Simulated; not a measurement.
**Converging the k-point mesh: In₂HgTe₄ (C2, 7 atoms in the cell)**

```
CELL_PARAMETERS angstrom
     -3.19195     3.19195     6.32886
      3.19195    -3.19195     6.32886
      3.19195     3.19195    -6.32886
ATOMIC_POSITIONS crystal
  In 0.25395 0.75395 0.50000
  In 0.50000 0.50000 0.00000
  Hg 0.00000 0.00000 0.00000
  Te 0.86262 0.36810 0.95698
  Te 0.63190 0.58888 0.49452
  Te 0.41112 0.90564 0.04302
  Te 0.09436 0.13738 0.50548
```

Level of theory: PBEsol, default PAW files made with PBE (plane waves).

Base settings: basis.ecutwfc = 420 eV; kpoints.mp_grid.grid = 3 3 3; hamiltonian.xc = pbesol; hamiltonian.pseudopotentials = {kind: paw} (the program's default PAW files); scf.occupations.method = fixed.

The second cell is the first with its lattice scaled by 0.98.

Only quantities that move along the ladder and can be compared are tabulated.

The count of work is k-points × plane waves × bands × iterations; it is no time. Core times come from one kind of shared machine, to one figure; runs under 30 s give none.

The starting cell comes from a database of computed structures (which also holds hypothetical and non-ambient phases and stackings), without a prior relaxation at this level. Its lattice was rescaled by up to half a per cent. One atom was moved a little off its site on purpose. Spin-orbit coupling is off. The program's pressure includes its estimate of the finite-basis (Pulay) stress.

```csv
kpoints.mp_grid.grid,free energy less the last step's (meV/atom),energy of the compressed cell less the first (meV/atom),pressure (GPa),largest difference of a force vector from the last step's (eV/Å),gap on the mesh (eV),count of work / last,core time / last (rough)
1 1 1,270.70,9.27,-0.43,0.697,0.409,0.0041,–
2 2 2,33.59,-3.60,-1.39,0.103,0.465,0.021,–
3 3 3,4.99,-5.41,-1.52,0.012,0.470,0.035,–
4 4 4,1.01,-5.70,-1.54,0.004,0.471,0.085,0.08
5 5 5,0.27,-5.75,-1.54,0.001,0.472,0.14,0.1
6 6 6,0.09,-5.75,-1.54,0.001,0.472,0.24,0.2
7 7 7,0.03,-5.75,-1.54,0.000,0.472,0.35,0.4
8 8 8,0.01,-5.74,-1.54,0.000,0.472,0.53,0.5
9 9 9,0.00,-5.75,-1.54,0.000,0.472,0.73,0.7
10 10 10,0.00,-5.74,-1.54,0.000,0.472,1.0,1
```

Coarsest kpoints.mp_grid.grid that holds the free energy within 0.5 meV/atom of the last step, with all finer ones: 5 5 5, at 0.14 of the last step's count of work and about 0.1 of the last step's time; the step before is off by 1.0 meV/atom.

Coarsest kpoints.mp_grid.grid that holds the forces within 0.01 eV/Å of the last step, with all finer ones: 4 4 4, at 0.085 of the last step's count of work and about 0.08 of the last step's time; the step before is off by 0.012 eV/Å.

The energy difference between the two cells stays within 1 meV/atom of the last step's from 3 3 3 on, the total only from 5 5 5 on: much of the error is common to both cells and cancels.

Left out of this page: 1 run of the series stopped by limits of time or memory.

Keys are those of the program.
